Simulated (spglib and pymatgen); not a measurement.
## Tm₃(AlNi₃)₂: one structure

Space group Im-3m (No. 229); a = 8.8600 Å, b = 8.8600 Å, c = 8.8600 Å, α = 90.00°, β = 90.00°, γ = 90.00°

| atom | site | symmetry | x | y | z |
|---|---|---|---|---|---|
| Tm | 12e | 4m.m | 0.0000 | 0.0000 | 0.2947 |
| Al | 8c | .-3m | 0.2500 | 0.2500 | 0.2500 |
| Ni | 24h | m.m2 | 0.0000 | 0.3336 | 0.3336 |

Problem. List the spots of the zero-order Laue zone for the beam along [1 -1 0].

Solution. one of each Friedel pair, out to 0.66 1/Å (kinematic intensities, thin crystal, no double diffraction; above 0.5 % of the strongest):

| hkl | g (1/Å) | d (Å) | I (%) |
|---|---|---|---|
| 110 | 0.160 | 6.265 | 1.3 |
| 002 | 0.226 | 4.430 | 0.8 |
| 112 | 0.276 | 3.617 | 2.2 |
| 1 1 -2 | 0.276 | 3.617 | 2.2 |
| 220 | 0.319 | 3.132 | 2.9 |
| 222 | 0.391 | 2.558 | 25 |
| 2 2 -2 | 0.391 | 2.558 | 25 |
| 004 | 0.451 | 2.215 | 32 |
| 330 | 0.479 | 2.088 | 100 |
| 114 | 0.479 | 2.088 | 1.5 |
| 1 1 -4 | 0.479 | 2.088 | 1.5 |
| 332 | 0.529 | 1.889 | 1.1 |
| 3 3 -2 | 0.529 | 1.889 | 1.1 |
| 440 | 0.638 | 1.566 | 5.1 |
| 334 | 0.658 | 1.519 | 6.6 |
| 3 3 -4 | 0.658 | 1.519 | 6.6 |

Coordinates from mp-1191848 of the Materials Project (computed, not measured). Worked out with spglib and pymatgen to 0.01 Å.
